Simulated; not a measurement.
Input (wB97X-V/def2-TZVPD):

Input for the program:
```yaml
crystal:
  periodic: [false, false, false]
  atoms:
    - {symbol: Au, position_ang: [-0.00126760, -0.00826380, -0.73958970]}
    - {symbol: Au, position_ang: [2.35265535, 0.00544869, 0.36574894]}
    - {symbol: Au, position_ang: [-2.35138774, 0.00281510, 0.37384076]}
basis:
  gaussian:
    orbitals: def2-TZVPD
hamiltonian:
  xc: {name: wB97X-V}
magnetization: {spin_polarized: true, initial_magnetization: 1}
output: {forces: true}
```

Output:

```
Functional definition: wB97X-V
integrals: 0.10 GiB planned
1104 factors; their error is unknown
integrals: 0.13 GiB planned
240 factors; integrals over basis functions are off by at most 1.5e-5 eV
mean field: 1.21 GiB planned
mean field evaluation 1: about -11075.5721 eV, gradient 2.5e1 eV
mean field evaluation 2: about -11076.0084 eV, gradient 2.6e1 eV
mean field evaluation 4: about -11077.8690 eV, gradient 8.4e-1 eV
mean field evaluation 8: about -11077.8807 eV, gradient 1.1e-1 eV
mean field evaluation 16: about -11077.9539 eV, gradient 2.0e-3 eV
mean field -11077.95387288 eV, -407.1072959216 hartree, gradient 7.3e-5 eV, S^2 0.788809; 1 other end points of the search recorded, 0 dependent functions left out
the calculation of the forces begins
reference -11077.95387305 eV, -407.1072959278 hartree; 29, 28 occupied and 100, 101 virtual orbitals, 1104 factors
Total energy: -11077.95387305 eV, -407.1072959278 hartree
Atom 0 at    -0.001268    -0.008264    -0.739590 Å, force     0.000264     0.001723     0.154198 eV/Å
Atom 1 at     2.352655     0.005449     0.365749 Å, force    -0.205147    -0.000976    -0.076746 eV/Å
Atom 2 at    -2.351388     0.002815     0.373841 Å, force     0.204882    -0.000747    -0.077452 eV/Å
Dipole moment:     0.000203     0.001324     0.118491 e Å
```

The spin state was set by rule; other spins were not relaxed.
